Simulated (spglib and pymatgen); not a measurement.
Space group I4/mmm (No. 139); a = b = 4.3208 Å, c = 26.1125 Å, α = β = γ = 90.00°

```csv
atom,site,symmetry,x,y,z
Yb,4e,4mm,0.0000,0.0000,0.1500
Ga,4e,4mm,0.0000,0.0000,0.3991
Ga,8g,2mm.,0.0000,0.5000,0.0476
Ga,4e,4mm,0.0000,0.0000,0.3054
Ga,4d,-4m2,0.0000,0.5000,0.2500
```

Problem. Which lines does a powder of this crystal give with Co Kα radiation (λ = 1.79026 Å)?

Solution. Simulated powder pattern, Co Kα, λ = 1.79026 Å (kinematic, ideal powder, no thermal factors, no anomalous dispersion; the 30 strongest lines at most, above 1 %, up to 2θ = 90°):

```tsv
2θ (°)	d (Å)	I/Imax (%)	hkl
7.86	13.056	13	(002)
15.76	6.528	6.5	(004)
26.75	3.870	14	(103)
34.07	3.055	6.5	(110)
35.02	2.975	23	(112)
36.97	2.824	58	(107)
37.75	2.767	100	(114)
40.09	2.611	13	(0 0 10)
41.95	2.501	38	(116)
43.63	2.409	18	(109)
48.96	2.160	72	(200)
50.97	2.081	19	(1 0 11)
53.61	1.985	13	(1 1 10)
56.66	1.886	4.2	(213)
58.87	1.821	20	(1 0 13)
62.89	1.716	26	(217)
65.06	1.665	14	(2 0 10)
67.64	1.608	10	(219)
68.43	1.592	8.6	(1 1 14)
71.74	1.528	23	(220)
73.36	1.499	13	(2 1 11)
76.90	1.440	6.8	(1 1 16)
80.00	1.393	17	(2 1 13)
82.40	1.359	4.2	(312)
83.55	1.344	6.1	(307)
84.03	1.337	22	(314)
85.51	1.319	6.7	(2 2 10)
86.56	1.306	6.7	(0 0 20)
86.73	1.304	10	(316)
87.87	1.290	2.7	(309)
```

The structure is the DFT-relaxed one (GGA, GGA+U or r2SCAN) of Materials Project entry mp-570425. Analysis: spglib and pymatgen, 0.01 Å.
